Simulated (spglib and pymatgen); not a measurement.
A powder of Tm3Pt4 is trigonal.

Simulated powder pattern, Cu Kα, λ = 1.54184 Å (kinematic, ideal powder, no thermal factors, no anomalous dispersion; the 18 strongest lines at most, above 1 %, up to 2θ = 90°):

```csv
2θ (°),I/Imax (%)
32.66,7.4
32.84,24
35.56,13
36.69,100
38.26,76
38.41,18
43.23,18
47.78,7.8
47.91,6.5
52.14,9.9
54.05,17
66.08,7.5
66.69,6.9
67.11,13
67.22,9.7
68.97,7.0
72.70,7.0
74.10,6.7
```

Question: Index the lines and give the lattice centring and cell parameters.

Answer: Centring R, a = b = 12.960 Å, c = 5.655 Å, α = β = 90.00°, γ = 120.00°. Lines: 32.66° (0 1 -1 2), 32.84° (1 3 -4 1)+(4 -3 -1 1), 35.56° (2 0 -2 2), 36.69° (4 1 -5 0)+(1 4 -5 0), 38.26° (1 2 -3 2)+(3 -2 -1 2), 38.41° (5 -2 -3 1)+(3 2 -5 1), 43.23° (4 -1 -3 2)+(3 1 -4 2), 47.78° (2 3 -5 2)+(5 -3 -2 2), 47.91° (6 -1 -5 1)+(5 1 -6 1), 52.14° (4 3 -7 1)+(7 -3 -4 1), 54.05° (6 -2 -4 2)+(4 2 -6 2), 66.08° (3 6 -9 0)+(6 3 -9 0), 66.69° (1 0 -1 4), 67.11° (5 3 -8 2)+(0 7 -7 2), 67.22° (5 4 -9 1)+(9 -4 -5 1), 68.97° (0 8 -8 1), 72.70° (2 5 -7 3)+(7 -5 -2 3), 74.10° (9 -1 -8 1)+(8 1 -9 1). The structure behind the pattern has space group R-3, hexagonal axes (No. 148); the lines alone need not fix it.

Structure: Materials Project mp-1105001, relaxed with DFT. (spglib and pymatgen; tolerance 0.01 Å.)
